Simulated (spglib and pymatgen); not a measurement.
Space group P2₁/c (No. 14); a = 5.6807 Å, b = 7.0973 Å, c = 11.0135 Å, α = 90.00°, β = 117.86°, γ = 90.00°

```json
[
 {"atom": "Sr", "site": "4e", "symmetry": "1", "x": "0.0291", "y": "0.0002", "z": "0.3025"},
 {"atom": "Sr", "site": "4e", "symmetry": "1", "x": "0.3132", "y": "0.1578", "z": "0.0768"},
 {"atom": "Si", "site": "4e", "symmetry": "1", "x": "0.3400", "y": "0.7212", "z": "0.0816"},
 {"atom": "O", "site": "4e", "symmetry": "1", "x": "0.3454", "y": "0.2685", "z": "0.3216"},
 {"atom": "O", "site": "4e", "symmetry": "1", "x": "0.1559", "y": "0.8224", "z": "0.1418"},
 {"atom": "O", "site": "4e", "symmetry": "1", "x": "0.7566", "y": "0.1809", "z": "0.0703"},
 {"atom": "O", "site": "4e", "symmetry": "1", "x": "0.2907", "y": "0.4959", "z": "0.0697"}
]
```

Task: Do the factor-group analysis of the Γ-point phonons.

Result: Point group 2/m, 28 atoms in the primitive cell, 84 modes. Γ = 21Ag + 21Bg + 21Au + 21Bu. Acoustic: Au + 2Bu. IR active: 20Au + 19Bu. Raman active: 21Ag + 21Bg. Silent: none. (Labels as in phonopy's character tables, standard setting.)

Coordinates from mp-18510 of the Materials Project (computed, not measured). By spglib and pymatgen, symprec 0.01 Å.
